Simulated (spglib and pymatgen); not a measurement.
An unreduced description of a crystal follows.

```
CELL_PARAMETERS angstrom
      6.49728    -7.15615     4.14281
      0.00000    -7.15615    -4.14281
      6.49728     0.00000     4.14281
ATOMIC_POSITIONS crystal
  F  0.81246 0.91236 0.60437
  F  0.23532 0.98950 0.75865
  F  0.58388 0.44337 0.05382
  F  0.37950 0.84532 0.11447
  F  0.84362 0.07877 0.92948
  F  0.95664 0.76818 0.96019
  F  0.44848 0.07877 0.32462
  F  0.74348 0.67891 0.39422
  F  0.21294 0.31431 0.06016
  F  0.34834 0.67891 0.78936
  F  0.60808 0.31431 0.66502
  F  0.97902 0.44337 0.65868
  Yb 0.02662 0.19820 0.31527
  Yb 0.16534 0.55948 0.40357
  Yb 0.29960 0.42522 0.76931
  Yb 0.89236 0.33246 0.94953
```

Q: Find the space group, the conventional cell and the occupied Wyckoff positions.

A: Orthorhombic, point group mmm, Pearson symbol oP16; the primitive cell holds 16 atoms. Sites, in one of the equivalent choices of origin:

Space group Pnma (No. 62); a = 6.4973 Å, b = 7.1562 Å, c = 4.1428 Å, α = 90.00°, β = 90.00°, γ = 90.00°

```
atom  site  symmetry       x       y       z
----  ----  --------  ------  ------  ------
Yb      4c       .m.  0.3865  0.2500  0.0671
F       4c       .m.  0.0386  0.2500  0.9279
F       8d         1  0.1823  0.0524  0.3822
```

The structure is the DFT-relaxed one (GGA, GGA+U or r2SCAN) of Materials Project entry mp-22072. Worked out with spglib and pymatgen to 0.01 Å.
